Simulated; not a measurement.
# What Sn2SeO (built on the sites of a database entry of SnSe) distorts into, part 2 of 3

Wanted: the energy along a soft mode of Sn2SeO (built on the sites of a database entry of SnSe) and the structure at the end.

DFT LDA, scalar-relativistic, plane waves, PAW.

So far. Step 4 (The mode frozen in, largest atomic shift 0.6 Å): The run ends at a pressure of 0.71 GPa, with forces up to 0.86 eV/Å. Step 5 (Energy along the mode, all amplitudes (two of the runs …): The lowest of the steps tried is the last one, at 0.6 Å, 73.1 meV/atom below the parent; the bottom of the well need not coincide with a step.

The structure was built from a prototype and need not be the compound's stable phase.

## Step 6: Relaxing from the distorted cell

Starting from the lowest point found, all atoms and the cell are let go, so that strain and other modes of the same symmetry can join in.

input.yaml reads:

```yaml
crystal:
  lattice:
    - [1.9848302533, -5.3535176757, 0.0]
    - [1.9848302533, 5.3535176757, 0.0]
    - [0.0, 0.0, 3.8965696267]
  atoms:
    - { symbol: Sn, position: [0.8859245316, 0.1140754684, 0.2874418256] }
    - { symbol: Sn, position: [0.1467730621, 0.8532269379, 0.7442458248] }
    - { symbol: Se, position: [0.6299681495, 0.3700318505, 0.2335624538] }
    - { symbol: O, position: [0.3373342566, 0.6626657434, 0.5960184066] }
kpoints:
  mp_grid: { grid: [12, 12, 12] }
hamiltonian:
  xc: lda
scf:
  occupations: { method: methfessel_paxton, width: 0.2 }
output:
  forces: true
  stress: true
  eigenvalues: true
relax:
  adjacent_minimum: "off"
  f_tol: 0.002
  max_steps: 120
  cell: { stress_tol: 0.03 }
```

The run is started by

```
dft run input.yaml --threads 8 --pin off --max-ram 14336MiB --backend cpu --events-out ev --progress --plain --runs-dir out
```

Numbers of over 12 decimals in the logs are rounded to 6 here.

Output:

```text
[...]
Crystal: 4 atoms, lattice volume = 82.809 Å³
Basis set: ecut = 420 eV, 1635 PW (Γ)
Bands: 30, of which v1, the nominal top of the filled ones, is band 25 counted from 1 (24 counted from 0)
Symmetry: 2 space group operations
[...]
k-points: 476 of 1728 (time reversal used)
[...]
SCF iter   1: F=—  HF=-17697.439428 eV  |F-HF|=—  |Δ(HF+E_count)|=         —  Δρ=1.38e-2  dr2=1.59e-1  ethr=1.77e-3  ⟨swp⟩=6.3  Hψ=63054  notcnv=0
[...]
SCF iter   9: F=-17697.405107 eV  HF=-17697.405107 eV  |F-HF|=3.13e-9  |Δ(HF+E_count)|=   2.91e-8  S|Δr|=    0.00e0  Δρ=2.47e-6  dr2=6.12e-9  ethr=2.00e-10  ⟨swp⟩=7.4  Hψ=56673  notcnv=0
[...]
SCF 1 converged in 9 iterations: F = -17697.405107 eV  dr2 = 6.12e-9
[...]
relax step   1: F+E_penalty+E_count = -17697.40510734 eV  Δ(F+E_penalty+E_count) = +0.000e0 eV  max|allowed force component| = 8.500e-1 eV/Å  Δτ_max = 0.0000 Å  P = +0.709 GPa  Ω = 82.809 Å³  (9 SCF iters, dr2 threshold 1.00e-7 eV, accepted)
Crystal: 4 atoms, lattice volume = 86.259 Å³
Basis set: ecut = 420 eV, 1691 PW (Γ)
[...]
iter 1 solved again at ethr=1.71e-4 eV; its pass at ethr=3.10e-3 eV (dr2=8.54e-2 eV) is discarded
[...]
SCF iter   9: F=-17697.642197 eV  HF=-17697.642197 eV  |F-HF|=1.90e-8  |Δ(HF+E_count)|=   2.37e-8  S|Δr|=    0.00e0  Δρ=4.21e-6  dr2=3.52e-8  ethr=8.00e-10  ⟨swp⟩=5.3  Hψ=49175  notcnv=0
[...]
SCF 2 converged in 9 iterations: F = -17697.642197 eV  dr2 = 3.52e-8
relax step   2: F+E_penalty+E_count = -17697.64219737 eV  Δ(F+E_penalty+E_count) = -2.371e-1 eV  max|allowed force component| = 3.761e-1 eV/Å  Δτ_max = 0.1948 Å  P = -0.490 GPa  Ω = 86.259 Å³  energy of the carried Pulay correction = -5.394e-3 eV  (9 SCF iters, dr2 threshold 4.00e-7 eV, accepted)
Crystal: 4 atoms, lattice volume = 87.539 Å³
Basis set: ecut = 420 eV, 1733 PW (Γ)
[...]
SCF iter   7: F=-17697.779227 eV  HF=-17697.779228 eV  |F-HF|=1.17e-7  |Δ(HF+E_count)|=   5.90e-7  S|Δr|=    0.00e0  Δρ=1.05e-5  dr2=1.22e-7  ethr=8.00e-10  ⟨swp⟩=7.6  Hψ=79490  notcnv=0
SCF 3 converged in 7 iterations: F = -17697.779227 eV  dr2 = 1.22e-7
relax step   3: F+E_penalty+E_count = -17697.77922742 eV  Δ(F+E_penalty+E_count) = -1.370e-1 eV  max|allowed force component| = 2.945e-1 eV/Å  Δτ_max = 0.1677 Å  P = +0.250 GPa  Ω = 87.539 Å³  energy of the carried Pulay correction = -7.339e-3 eV  (7 SCF iters, dr2 threshold 4.00e-7 eV, accepted)
[... from here on, the SCF cycles and remarks between the steps are left out ...]
relax step   4: F+E_penalty+E_count = -17697.82403888 eV  Δ(F+E_penalty+E_count) = -4.481e-2 eV  max|allowed force component| = 3.077e-1 eV/Å  Δτ_max = 0.0943 Å  P = -0.398 GPa  Ω = 89.721 Å³  energy of the carried Pulay correction = -1.059e-2 eV  (7 SCF iters, dr2 threshold 4.00e-7 eV, accepted)
relax step   5: F+E_penalty+E_count = -17697.84062116 eV  Δ(F+E_penalty+E_count) = -1.658e-2 eV  max|allowed force component| = 1.210e-1 eV/Å  Δτ_max = 0.1447 Å  P = -0.771 GPa  Ω = 88.954 Å³  energy of the carried Pulay correction = -9.457e-3 eV  (7 SCF iters, dr2 threshold 4.00e-7 eV, accepted)
relax step   6: F+E_penalty+E_count = -17697.85409755 eV  Δ(F+E_penalty+E_count) = -1.348e-2 eV  max|allowed force component| = 6.403e-2 eV/Å  Δτ_max = 0.0433 Å  P = -0.007 GPa  Ω = 88.241 Å³  energy of the carried Pulay correction = -8.394e-3 eV  (6 SCF iters, dr2 threshold 4.00e-7 eV, accepted)
relax step   7: F+E_penalty+E_count = -17697.85532534 eV  Δ(F+E_penalty+E_count) = -1.228e-3 eV  max|allowed force component| = 1.360e-2 eV/Å  Δτ_max = 0.0105 Å  P = +0.082 GPa  Ω = 88.062 Å³  energy of the carried Pulay correction = -8.126e-3 eV  (5 SCF iters, dr2 threshold 3.89e-7 eV, accepted)
relax step   8: F+E_penalty+E_count = -17697.85525796 eV  Δ(F+E_penalty+E_count) = +6.738e-5 eV  max|allowed force component| = 1.266e-2 eV/Å  Δτ_max = 0.0061 Å  P = -0.037 GPa  Ω = 88.187 Å³  energy of the carried Pulay correction = -8.313e-3 eV  (6 SCF iters, dr2 threshold 5.92e-8 eV, accepted)
relax step   9: F+E_penalty+E_count = -17697.85520908 eV  Δ(F+E_penalty+E_count) = +4.888e-5 eV  max|allowed force component| = 3.971e-3 eV/Å  Δτ_max = 0.0026 Å  P = -0.013 GPa  Ω = 88.230 Å³  energy of the carried Pulay correction = -8.378e-3 eV  (5 SCF iters, dr2 threshold 1.16e-8 eV, accepted)
relax step  10: F+E_penalty+E_count = -17697.85528526 eV  Δ(F+E_penalty+E_count) = -7.618e-5 eV  max|allowed force component| = 6.086e-3 eV/Å  Δτ_max = 0.0026 Å  P = +0.009 GPa  Ω = 88.186 Å³  energy of the carried Pulay correction = -8.312e-3 eV  (6 SCF iters, dr2 threshold 2.29e-9 eV, accepted)
relax step  11: F+E_penalty+E_count = -17697.85528936 eV  Δ(F+E_penalty+E_count) = -4.097e-6 eV  max|allowed force component| = 4.698e-4 eV/Å  Δτ_max = 0.0007 Å  P = +0.001 GPa  Ω = 88.186 Å³  energy of the carried Pulay correction = -8.312e-3 eV  (5 SCF iters, dr2 threshold 2.31e-9 eV, accepted)
relax step  12: F+E_penalty+E_count = -17697.89834919 eV  Δ(F+E_penalty+E_count) = -4.306e-2 eV  max|allowed force component| = 3.530e-3 eV/Å  Δτ_max = 0.0000 Å  P = +0.520 GPa  Ω = 88.186 Å³  stress off target by 1.35e0 GPa  SCF on the basis re-selected at this cell (its energy is not comparable with the rows above)  (8 SCF iters)
relax step  13: F+E_penalty+E_count = -17697.90353753 eV  Δ(F+E_penalty+E_count) = -5.188e-3 eV  max|allowed force component| = 3.750e-2 eV/Å  Δτ_max = 0.0210 Å  P = +0.148 GPa  Ω = 89.201 Å³  energy of the carried Pulay correction = -1.702e-3 eV  (6 SCF iters, dr2 threshold 4.00e-7 eV, accepted)
relax step  14: F+E_penalty+E_count = -17697.90581035 eV  Δ(F+E_penalty+E_count) = -2.273e-3 eV  max|allowed force component| = 3.493e-2 eV/Å  Δτ_max = 0.0293 Å  P = +0.007 GPa  Ω = 89.743 Å³  energy of the carried Pulay correction = -2.708e-3 eV  (6 SCF iters, dr2 threshold 4.00e-7 eV, accepted)
relax step  15: F+E_penalty+E_count = -17697.90596321 eV  Δ(F+E_penalty+E_count) = -1.529e-4 eV  max|allowed force component| = 1.417e-2 eV/Å  Δτ_max = 0.0076 Å  P = -0.029 GPa  Ω = 89.795 Å³  energy of the carried Pulay correction = -2.806e-3 eV  (9 SCF iters, dr2 threshold 7.63e-8 eV, accepted)
relax step  16: F+E_penalty+E_count = -17697.90608996 eV  Δ(F+E_penalty+E_count) = -1.268e-4 eV  max|allowed force component| = 2.157e-3 eV/Å  Δτ_max = 0.0019 Å  P = +0.016 GPa  Ω = 89.748 Å³  energy of the carried Pulay correction = -2.726e-3 eV  (5 SCF iters, dr2 threshold 1.25e-8 eV, accepted)
relax step  17: F+E_penalty+E_count = -17697.90603692 eV  Δ(F+E_penalty+E_count) = +5.304e-5 eV  max|allowed force component| = 6.594e-4 eV/Å  Δτ_max = 0.0004 Å  P = -0.003 GPa  Ω = 89.778 Å³  energy of the carried Pulay correction = -2.781e-3 eV  (6 SCF iters, dr2 threshold 2.91e-10 eV, accepted)
relax step  18: F+E_penalty+E_count = -17697.90969960 eV  Δ(F+E_penalty+E_count) = -3.663e-3 eV  max|allowed force component| = 1.081e-3 eV/Å  Δτ_max = 0.0000 Å  P = +0.014 GPa  Ω = 89.778 Å³  stress off target by 9.97e-2 GPa  SCF on the basis re-selected at this cell (its energy is not comparable with the rows above)  (6 SCF iters)
relax step  19: F+E_penalty+E_count = -17697.90963610 eV  Δ(F+E_penalty+E_count) = +6.350e-5 eV  max|allowed force component| = 1.777e-3 eV/Å  Δτ_max = 0.0043 Å  P = +0.003 GPa  Ω = 89.878 Å³  energy of the carried Pulay correction = -1.693e-4 eV  (5 SCF iters, dr2 threshold 2.48e-8 eV, accepted)
[...]
SCF iter   6: F=-17697.909817 eV  HF=-17697.909817 eV  |F-HF|=7.28e-12  |Δ(HF+E_count)|=  5.46e-11  S|Δr|=    0.00e0  Δρ=7.94e-8  dr2=4.54e-12  ethr=1.00e-12  ⟨swp⟩=6.6  Hψ=66636  notcnv=0
SCF 20 converged in 6 iterations: F = -17697.909817 eV  dr2 = 4.54e-12
relax step  20: F+E_penalty+E_count = -17697.90981680 eV  Δ(F+E_penalty+E_count) = -1.807e-4 eV  max|allowed force component| = 1.728e-3 eV/Å  Δτ_max = 0.0000 Å  P = +0.004 GPa  Ω = 89.878 Å³  stress off target by 2.14e-2 GPa  SCF on the basis re-selected at this cell (its energy is not comparable with the rows above)  (6 SCF iters)
[...]
SCF converged after 6 iterations
[...]
Free energy (F): -17697.909817 eV
[...]
Internal energy: -17697.910415 eV  (E = F + TS)
E sigma→0 (E₀):  -17697.909966 eV
Entropy (-TS):   0.000599 eV (0.150 meV/atom)
Fermi energy:    9.073193 eV
[...]
--- Forces (eV/Å), atoms counted from 1 ---
  atom   1  Sn     0.00000000     0.00037608     0.00124868
  atom   2  Sn    -0.00000000    -0.00008984    -0.00172808
  atom   3  Se    -0.00000000    -0.00077264     0.00004485
  atom   4  O     -0.00000000     0.00048525     0.00043618
  max |Σ_I F_I| component: 1.63e-6 eV/Å
--- Stress (GPa, compression-positive) ---
       -0.001681      -0.000000      -0.000000
       -0.000000      -0.007671       0.000045
       -0.000000       0.000045       0.021360
  P = ⅓ Tr σ = 0.0040 GPa (0.040 kbar)
--- Band table (eV; the first three rows and the last of 476) ---
  k-point 0: bands = [... 21 lower, 5.2111, 6.2194, 6.9224, 7.6235, 10.6876, 12.1621, 12.6872, 13.4653, ... 1 higher]
  k-point 1: bands = [... 21 lower, 5.2733, 6.3028, 6.9520, 7.6321, 10.5832, 11.9575, 13.0288, 13.3852, ... 1 higher]
  k-point 2: bands = [... 21 lower, 5.4233, 6.4754, 7.0362, 7.6950, 10.3736, 11.7032, 13.0494, 13.1452, ... 1 higher]
  k-point 475: bands = [... 21 lower, 5.8316, 6.7154, 7.3802, 8.8344, 10.7098, 10.9472, 12.1802, 12.2362, ... 1 higher]
--- Relaxed structure (17 steps of the walk, 17 accepted, 3 SCFs on fresh bases) ---
  F+E_penalty+E_count = -17697.90981680 eV   max|allowed force component| = 1.728e-3 eV/Å   (the final SCF, on the basis selected at the relaxed cell)
  cell:  # Å, volume = 89.8780 Å³
    - [1.851578, -5.432014, 0.350609]
    - [1.851578, 5.432014, -0.350609]
    - [3.623522919091097e-17, -0.255192, 4.484546]
  atoms:
    - { symbol: Sn, position: [0.891763, 0.108237, 0.366238] }
    - { symbol: Sn, position: [0.130905, 0.869095, 0.744452] }
    - { symbol: Se, position: [0.657705, 0.342295, 0.165432] }
    - { symbol: O, position: [0.319627, 0.680373, 0.585146] }
```

Elapsed: 10 min, on 8 threads of Arm Neoverse N1, shared host; peak memory 1.3 GiB; 80 min of CPU time.

Relaxation path:

| step | energy less that of the first step (eV) | largest force component (eV/Å) | pressure (GPa) | volume (Å³) |
| --- | --- | --- | --- | --- |
| 1 | 0.0000 | 0.8500 | 0.71 | 82.81 |
| 2 | -0.2371 | 0.3761 | -0.49 | 86.26 |
| 3 | -0.3741 | 0.2945 | 0.25 | 87.54 |
| 4 | -0.4189 | 0.3077 | -0.40 | 89.72 |
| 5 | -0.4355 | 0.1210 | -0.77 | 88.95 |
| 6 | -0.4490 | 0.0640 | -0.01 | 88.24 |
| 7 | -0.4502 | 0.0136 | 0.08 | 88.06 |
| 8 | -0.4502 | 0.0127 | -0.04 | 88.19 |
| 9 | -0.4501 | 0.0040 | -0.01 | 88.23 |
| 10 | -0.4502 | 0.0061 | 0.01 | 88.19 |
| 11 | -0.4502 | 0.0005 | 0.00 | 88.19 |
| 12* | -0.4932 | 0.0035 | 0.52 | 88.19 |
| 13 | -0.4984 | 0.0375 | 0.15 | 89.20 |
| 14 | -0.5007 | 0.0349 | 0.01 | 89.74 |
| 15 | -0.5009 | 0.0142 | -0.03 | 89.79 |
| 16 | -0.5010 | 0.0022 | 0.02 | 89.75 |
| 17 | -0.5009 | 0.0007 | 0.00 | 89.78 |
| 18* | -0.5046 | 0.0011 | 0.01 | 89.78 |
| 19 | -0.5045 | 0.0018 | 0.00 | 89.88 |
| 20* | -0.5047 | 0.0017 | 0.00 | 89.88 |

Relaxation steps marked * repeat the geometry before them on a plane-wave basis chosen anew for their cell, so energy and pressure can jump there.

The run keeps the 2 symmetry operations that it works with, so distortions that break them were not tested.

| cell as run | before | after | change |
| --- | --- | --- | --- |
| a (Å) | 5.710 | 5.750 | +0.7 % |
| b (Å) | 5.710 | 5.750 | +0.7 % |
| c (Å) | 3.897 | 4.492 | +15.3 % |
| α (°) | 90.00 | 96.58 | +7.3 % |
| β (°) | 90.00 | 83.42 | -7.3 % |
| γ (°) | 139.32 | 142.43 | +2.2 % |
| volume (Å³/atom) | 20.70 | 22.47 | +8.5 % |

The atoms that moved most (Å, as changes of fractional coordinates times the final cell):

| atom | dx | dy | dz | length |
| --- | --- | --- | --- | --- |
| Se3 | 0.000 | -0.284 | -0.286 | 0.403 |
| Sn1 | 0.000 | -0.084 | 0.357 | 0.367 |
| O4 | 0.000 | 0.195 | -0.061 | 0.205 |
| Sn2 | 0.000 | 0.172 | -0.010 | 0.173 |

Numbers from this step:

```
pressure          : 0.004003 GPa
volume per atom   : 22.47 Å³
gap on the k-mesh : 0.3694 eV
```

The distorted start has space group Cm; the relaxation ends in Cm.

## Step 7: The new phase in its own primitive cell

The relaxed structure is symmetrised, reduced to its primitive cell and relaxed tightly, as its phonons need.

input.yaml reads:

```yaml
crystal:
  lattice:
    - [5.4433173191, -1.8515777286, 0.0]
    - [5.4433173191, 1.8515777286, 0.0]
    - [-0.543515253, 0.0, 4.4587961665]
  atoms:
    - { symbol: Sn, position: [0.8917628172, 0.8917628172, 0.6337615752] }
    - { symbol: Sn, position: [0.1309045578, 0.1309045578, 0.2555477379] }
    - { symbol: Se, position: [0.657705289, 0.657705289, 0.8345683867] }
    - { symbol: O, position: [0.3196273358, 0.3196273358, 0.4148537894] }
kpoints:
  mp_grid: { grid: [8, 8, 8] }
hamiltonian:
  xc: lda
scf:
  occupations: { method: fixed }
output:
  forces: true
  stress: true
  eigenvalues: true
relax:
  adjacent_minimum: "off"
  f_tol: 0.001
  max_steps: 60
  cell: { stress_tol: 0.01 }
```

Output:

```text
[...]
Crystal: 4 atoms, lattice volume = 89.878 Å³
Basis set: ecut = 420 eV, 1759 PW (Γ)
Bands: 30, of which v1, the nominal top of the filled ones, is band 25 counted from 1 (24 counted from 0)
Symmetry: 2 space group operations
[...]
k-points: 150 of 512 (time reversal used)
[...]
cell:  # Å, volume = 89.9166 Å³
    - [5.441553, -1.851469, 0.000763869]
    - [5.441553, 1.851469, 0.000763869]
    - [-0.542713, -7.8866328741239925e-19, 4.462348]
  atoms:
    - { symbol: Sn, position: [0.891788, 0.891788, 0.633549] }
    - { symbol: Sn, position: [0.130903, 0.130903, 0.255453] }
    - { symbol: Se, position: [0.657697, 0.657697, 0.834878] }
    - { symbol: O, position: [0.319612, 0.319612, 0.414852] }
[key lines of the parts left out:]
SCF converged after 6 iterations
Free energy (F): -17697.909647 eV
Fermi energy:    8.832380 eV
P = ⅓ Tr σ = 0.0026 GPa (0.026 kbar)
```

Wall time 65 s (8 threads); peak memory 0.71 GiB.

Little changed from the start: no atom moved by 0.005 Å and no cell edge by 0.1 %.

This step gave:

```
pressure           : 0.002644 GPa
gap on the k-mesh  : 0.3650 eV
volume per atom    : 22.48 Å³
direct gap on mesh : 0.8441 eV
```

The largest force component left is 0.70 meV/Å and the pressure is 0.003 GPa, within the tolerances set. The cell now holds 22.48 Å³/atom.

(Continued in part 3 of 3.)

[Logs are printed without paths, hosts, clocks, repeated set-up lines and the standing remarks that a program may print on its own settings, such as how far it seeks lower states.]

[Hosts, paths, dates, database ids (printed as entryN), source tags and the programs' standing remarks are cut or masked in the printed files.]
